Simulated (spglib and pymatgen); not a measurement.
MgCoGe in P4/nmm

Space group P4/nmm, origin choice 1 (No. 129); a = b = 3.860 Å, c = 6.107 Å, α = β = γ = 90.00°

| atom | site | symmetry | x | y | z |
|---|---|---|---|---|---|
| Mg | 2c | 4mm | 0.0000 | 0.5000 | 0.3174 |
| Co | 2a | -4m2 | 0.0000 | 0.0000 | 0.0000 |
| Ge | 2c | 4mm | 0.5000 | 0.0000 | 0.2244 |

Task: Expand the sites to the full conventional cell.

Result: 6 atoms, in fractional coordinates:

```tsv
atom	x	y	z
Mg	0.0000	0.5000	0.3174
Mg	0.5000	0.0000	0.6826
Co	0.0000	0.0000	0.0000
Co	0.5000	0.5000	0.0000
Ge	0.0000	0.5000	0.7756
Ge	0.5000	0.0000	0.2244
```

The structure is the DFT-relaxed one (GGA, GGA+U or r2SCAN) of Materials Project entry mp-1018808. Analysis: spglib and pymatgen, 0.01 Å.
